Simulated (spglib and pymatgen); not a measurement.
Space group P2₁ (No. 4); a = 6.287 Å, b = 8.315 Å, c = 11.721 Å, α = γ = 90.00°, β = 92.94°

| atom | site | symmetry | x | y | z |
|---|---|---|---|---|---|
| Hg | 2a | 1 | 0.1801 | 0.3368 | 0.3569 |
| Hg | 2a | 1 | 0.8067 | 0.4523 | 0.3253 |
| Hg | 2a | 1 | 0.3461 | 0.9819 | 0.0891 |
| Hg | 2a | 1 | 0.2812 | 0.4951 | 0.8151 |
| N | 2a | 1 | 0.9990 | 0.3399 | 0.0619 |
| N | 2a | 1 | 0.0691 | 0.8677 | 0.3273 |
| N | 2a | 1 | 0.4589 | 0.6042 | 0.1758 |
| N | 2a | 1 | 0.5046 | 0.1155 | 0.4454 |
| O | 2a | 1 | 0.1774 | 0.2950 | 0.0990 |
| O | 2a | 1 | 0.8288 | 0.2930 | 0.1013 |
| O | 2a | 1 | 0.0114 | 0.9436 | 0.0214 |
| O | 2a | 1 | 0.2428 | 0.8404 | 0.3757 |
| O | 2a | 1 | 0.0904 | 0.2791 | 0.6690 |
| O | 2a | 1 | 0.0473 | 0.0016 | 0.2662 |
| O | 2a | 1 | 0.2807 | 0.6538 | 0.1432 |
| O | 2a | 1 | 0.6245 | 0.6295 | 0.1238 |
| O | 2a | 1 | 0.4755 | 0.5235 | 0.2712 |
| O | 2a | 1 | 0.3522 | 0.1243 | 0.5091 |
| O | 2a | 1 | 0.6563 | 0.0227 | 0.4587 |
| O | 2a | 1 | 0.4996 | 0.2122 | 0.3570 |

Problem. Decompose the zone-centre vibrations into irreducible representations and say which are IR or Raman active.

Solution. Point group 2, 40 atoms in the primitive cell, 120 modes. Γ = 60A + 60B. Acoustic: A + 2B. IR active: 59A + 58B. Raman active: 59A + 58B. Silent: none. (Labels as in phonopy's character tables, standard setting.)

Coordinates from mp-542289 of the Materials Project (computed, not measured). Worked out with spglib and pymatgen to 0.01 Å.
